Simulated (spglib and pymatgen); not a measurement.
The cell below is in an arbitrary setting: basis, origin, orientation and order of atoms are not standard.

```
CELL_PARAMETERS angstrom
      6.36294    -1.63714     0.00000
      7.21251    -1.63714    -5.61444
      6.36294     1.63714     0.00000
ATOMIC_POSITIONS crystal
  Mo 0.31061 0.67778 0.47321
  S  0.80335 0.30820 0.59637
  S  0.47432 0.39086 0.35000
  S  0.48381 0.88339 0.85202
  S  0.80743 0.80214 0.09439
  Ta 0.30532 0.18315 0.97329
```

Question: Determine the space group and list the independent atoms.

Answer: Monoclinic, point group m, Pearson symbol mS12; the primitive cell holds 6 atoms. Sites, in one of the equivalent choices of origin:

Space group Cm (No. 8); a = 12.726 Å, b = 3.274 Å, c = 5.678 Å, α = 90.00°, β = 98.60°, γ = 90.00°

```
atom  site  symmetry       x       y       z
----  ----  --------  ------  ------  ------
Ta      2a         m  0.2501  0.5000  0.9133
Mo      2a         m  0.2500  0.0000  0.4187
S       2a         m  0.3731  0.0000  0.7883
S       2a         m  0.3712  0.5000  0.2943
S       2a         m  0.1288  0.5000  0.2131
S       2a         m  0.1268  0.0000  0.7056
```

Structure: Materials Project mp-1217917, relaxed with DFT. By spglib and pymatgen, symprec 0.01 Å.
